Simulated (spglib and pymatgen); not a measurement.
SrTcN3 in C222₁

```cif
data_N12Sr4Tc4
_chemical_formula_sum 'Sr4 Tc4 N12'
_space_group_name_H-M_alt 'C2221'
_space_group_IT_number 20
_space_group_name_Hall 'C 2c 2'
_cell_length_a 4.21746
_cell_length_b 12.70961
_cell_length_c 5.71964
_cell_angle_alpha 90.000
_cell_angle_beta 90.000
_cell_angle_gamma 90.000
loop_
_atom_site_label
_atom_site_type_symbol
_atom_site_symmetry_multiplicity
_atom_site_Wyckoff_symbol
_atom_site_fract_x
_atom_site_fract_y
_atom_site_fract_z
_atom_site_occupancy
Sr1 Sr 4 b 0.00000 0.63123 0.25000 1
Tc1 Tc 4 b 0.00000 0.09475 0.75000 1
N1 N 8 c 0.15055 0.30411 0.25435 1
N2 N 4 a 0.04415 0.00000 0.00000 1
```

**Question.** Do the factor-group analysis of the Γ-point phonons.

**Answer.** Point group 222, 10 atoms in the primitive cell, 30 modes. Γ = 6A + 9B1 + 7B2 + 8B3. Acoustic: B1 + B2 + B3. IR active: 8B1 + 6B2 + 7B3. Raman active: 6A + 8B1 + 6B2 + 7B3. Silent: none. (Labels as in phonopy's character tables, standard setting.)

Coordinates from mp-989586 of the Materials Project (computed, not measured). Analysis: spglib and pymatgen, 0.01 Å.
